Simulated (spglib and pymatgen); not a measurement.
# La₂Bi: a form to analyse

A powder of La2Bi is tetragonal.

Simulated powder pattern, Cu Kα, λ = 1.54184 Å (kinematic, ideal powder, no thermal factors, no anomalous dispersion; the 18 strongest lines at most, above 1 %, up to 2θ = 90°):

```
2θ (°)  I/Imax (%)
------  ----------
19.47           17
26.83           29
28.49           74
28.57           33
30.50           37
33.04          100
38.30           60
38.69           24
48.47           31
49.73           19
55.28           21
55.58           17
56.34          9.2
57.52           19
63.36           15
63.40           14
65.93           28
71.23           21
```

Q: Index the lines and give the lattice centring and cell parameters.

A: Centring I, a = b = 4.700 Å, c = 18.748 Å, α = β = γ = 90.00°. Lines: 19.47° (101), 26.83° (110), 28.49° (112), 28.57° (006), 30.50° (105), 33.04° (114), 38.30° (200), 38.69° (107), 48.47° (206), 49.73° (215), 55.28° (220), 55.58° (217), 56.34° (1 1 10), 57.52° (1 0 11), 63.36° (312), 63.40° (226), 65.93° (314), 71.23° (2 1 11). The structure behind the pattern has space group I4/mmm (No. 139); the lines alone need not fix it.

The structure is the DFT-relaxed one (GGA, GGA+U or r2SCAN) of Materials Project entry mp-1077063. Worked out with spglib and pymatgen to 0.01 Å.
